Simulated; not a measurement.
A run for the program: R-wB97M-V/def2-TZVPP on C3H5NO (SMILES N#CCCO).

Input for the program:
```yaml
crystal:
  periodic: [false, false, false]
  atoms:
    - {symbol: N, position_ang: [2.20921605, -1.59101816, 0.16607524]}
    - {symbol: C, position_ang: [1.52477524, -0.66921636, 0.21992919]}
    - {symbol: C, position_ang: [0.66159841, 0.50643062, 0.25689602]}
    - {symbol: C, position_ang: [-0.71061375, 0.24948757, -0.35932051]}
    - {symbol: O, position_ang: [-1.39949795, -0.65499270, 0.48596561]}
    - {symbol: H, position_ang: [1.15823635, 1.32006970, -0.27681322]}
    - {symbol: H, position_ang: [0.53474872, 0.82043012, 1.29533014]}
    - {symbol: H, position_ang: [-0.59171693, -0.15446294, -1.36944382]}
    - {symbol: H, position_ang: [-1.24073872, 1.20640018, -0.43001268]}
    - {symbol: H, position_ang: [-2.14600741, -1.03312803, 0.01139402]}
basis:
  gaussian:
    orbitals: def2-TZVPP
hamiltonian:
  xc: {name: wB97M-V}
scf: {lower_state_search: off}
```

The head of its log:

```
WARN dft: RAYON_NUM_THREADS=1 ignored (pool sized by the plan → 1); use --threads N
Functional definition: wB97M-V
these checks for a lower state are left out or cut short: stability, starts, cluster_reference, orbital_swaps, neighbouring_geometries, increment
integrals: 0.16 GiB planned
1141 factors; their error is unknown
integrals: 0.20 GiB planned
279 factors; integrals over basis functions are off by at most 8.5e-6 eV
mean field: 1.46 GiB planned
mean field evaluation 1: about -6723.4852 eV, gradient 5.4e1 eV
mean field evaluation 2: about -6723.4294 eV, gradient 5.7e1 eV
```

### Question
Predict the final total energy.

### Answer
-247.2883 hartree.
